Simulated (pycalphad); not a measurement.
All values are pycalphad results on the COST 507 light-alloy database (1999) (1 atm), not direct measurements. The database dates from 1999; later assessments differ in places, in temperatures and in the compounds included. Phase fractions are per mole of atoms.

Q: Give the equilibrium state of Al-1.52Li-1.71Cu (at.%) at 700 K.

A: fcc, fraction 0.971, with 1.3 Li, 0.82 Cu at.%; ALCULI_TB, fraction 0.029, with 8.0 Li, 32.0 Cu at.%.

Q: Give the equilibrium state of Al-1.52Li-1.71Cu (at.%) at 840 K.

A: fcc, fraction 0.991, with 1.5 Li, 1.6 Cu at.%; liquid, fraction 0.009, with 2.6 Li, 14.1 Cu at.%.

Database names, with the compositions (at.%) that they take in these runs: ALCULI_TB: Al 60 Cu 32 Li 8.
